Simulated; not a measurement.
A self-consistent single point of MgH₂ (Cmm2, 6 atoms in the cell) with the unnamed code.

Method of the run: PBE (plane waves, PAW; the unnamed code).

```
CELL_PARAMETERS angstrom
      4.53356     0.00000     0.00000
      0.00000     4.53356     0.00000
      0.00000     0.00000     3.02906
ATOMIC_POSITIONS crystal
  Mg 0.00000 0.00000 0.01651
  Mg 0.50000 0.50000 0.50000
  H  0.30400 0.30400 0.00000
  H  0.80400 0.19600 0.50000
  H  0.19600 0.80400 0.50000
  H  0.69600 0.69600 0.00000
```

Reference input (self-consistent single point, DFT, PBE, plane waves, default PAW files): basis.ecutwfc = 420 eV; kpoints.mp_grid.grid = 6 6 8; hamiltonian.xc = pbe; hamiltonian.pseudopotentials = {kind: paw} (the program's default PAW files); scf.occupations.method = fermi_dirac; scf.occupations.width = 0.01 eV. This run's input differs from it in these lines:

Input for the unnamed code:
```diff
@@ -16,3 +16,3 @@
 kpoints:
-  mp_grid: { grid: [6, 6, 8] }
+  mp_grid: { grid: [4, 4, 6], shift: [0.5, 0.5, 0.5] }
 hamiltonian:
```

Output, abridged:

```
SCF iter   1: F=—  HF=-3912.179227 eV  |F-HF|=—  |Δ(HF+E_count)|=         —  Δρ=4.77e-4  dr2=7.09e-5  ethr=1.77e-3  ⟨swp⟩=6.0  Hψ=1625  notcnv=0
all-band conjugate gradients solve this SCF's bands
preconditioner: auto → none
SCF iter   2: F=—  HF=-3912.178724 eV  |F-HF|=—  |Δ(HF+E_count)|=   5.02e-4  Δρ=2.36e-4  dr2=1.24e-5  ethr=2.95e-7  ⟨swp⟩=2.6  Hψ=782  notcnv=0  defer=28
   [... lines left out ...]
SCF iter   4: F=-3912.178784 eV  HF=-3912.178783 eV  |F-HF|=1.59e-7  |Δ(HF+E_count)|=   1.80e-5  Δρ=1.92e-5  dr2=8.40e-8  ethr=8.78e-9  ⟨swp⟩=2.2  Hψ=498  notcnv=0  defer=28
iter 5 did not close the SCF: its close was put off for the readings that it lacked (scf_convergence_deferred on its scf_iter line)
SCF iter   5: F=-3912.178784 eV  HF=-3912.178784 eV  |F-HF|=1.00e-9  |Δ(HF+E_count)|=   2.15e-7  Δρ=1.61e-6  dr2=2.65e-9  ethr=3.50e-10  ⟨swp⟩=2.0  Hψ=512  notcnv=0  defer=28
SCF iter   6: F=-3912.178784 eV  HF=-3912.178784 eV  |F-HF|=8.19e-12  |Δ(HF+E_count)|=  2.86e-11  Δρ=4.06e-7  dr2=1.56e-10  ethr=1.10e-11  ⟨swp⟩=4.5  Hψ=1053  notcnv=0
SCF 1 converged in 6 iterations: F = -3912.178784 eV  dr2 = 1.56e-10
Free energy (F): -3912.178784 eV
Internal energy: -3912.178784 eV  (E = F + TS)
E sigma→0 (E₀):  -3912.178784 eV
Fermi energy:    3.673784 eV
--- Forces (eV/Å), atoms counted from 1 ---
  atom   1  Mg     0.00000000     0.00000000    -0.23711543
  atom   2  Mg     0.00000000    -0.00000000     0.00297528
  atom   3  H      0.01303414     0.01303414     0.00862008
  atom   4  H      0.00581003    -0.00581003     0.10845003
  atom   5  H     -0.00581003     0.00581003     0.10845003
  atom   6  H     -0.01303414    -0.01303414     0.00862008
--- Stress (GPa, compression-positive) ---
       -0.502877      -0.037647      -0.000000
       -0.037647      -0.502877       0.000000
       -0.000000       0.000000      -0.852739
  P = ⅓ Tr σ = -0.6195 GPa (-6.195 kbar)
  The stress holds the Pulay correction. Without it, at fixed plane waves, as pw.x and ABINIT print it: P = -0.7407 GPa
```

The run converged in 6 iterations. Against the reference run the free energy is nearly the same (within 1 meV/atom), the pressure stays at -0.62 GPa, the largest force stays at 0.237 eV/Å and the gap on the mesh goes from 3.771 to 3.952 eV. The full log also holds: “iter 4 did not close the SCF: its close was put off for the readings that it lacked (scf_convergence_deferred on its scf_iter line)”.

The starting cell has typed, rounded lattice constants, without a prior relaxation at this level. Its lattice was rescaled by up to half a per cent. One atom was moved a little off its site on purpose. The unnamed code's pressure includes its estimate of the finite-basis (Pulay) stress. Another mesh or the band path of this cell gives a smaller gap, so this value is not converged in the mesh.
